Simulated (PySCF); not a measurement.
C2H2, SMILES C=[C] (connectivity only; charge and spin as stated), neutral, multiplicity 1. Atoms are numbered in the order given.

```xyz
4

C      0.0000     0.0000    -0.4747
C      0.0000     0.0000     0.8158
H      0.0000    -0.9401    -1.0233
H      0.0000     0.9401    -1.0233
```
Charge 0, spin multiplicity 1.

Geometry optimised at PBE0-D3(BJ)/def2-TZVPD. The isomer is the one that the SMILES or the coordinates give; other isomers of the formula were not compared.

All values below come from M06-2X/def2-TZVPD in PySCF.

Mulliken values depend strongly on the basis, most of all with diffuse functions as here. Atomic charges (e):

```tsv
atom	IAO	meta-Löwdin	Mulliken
C1	-0.42	-0.35	-0.37
C2	0.00	0.00	-0.05
H3	0.21	0.18	0.21
H4	0.21	0.18	0.21
```
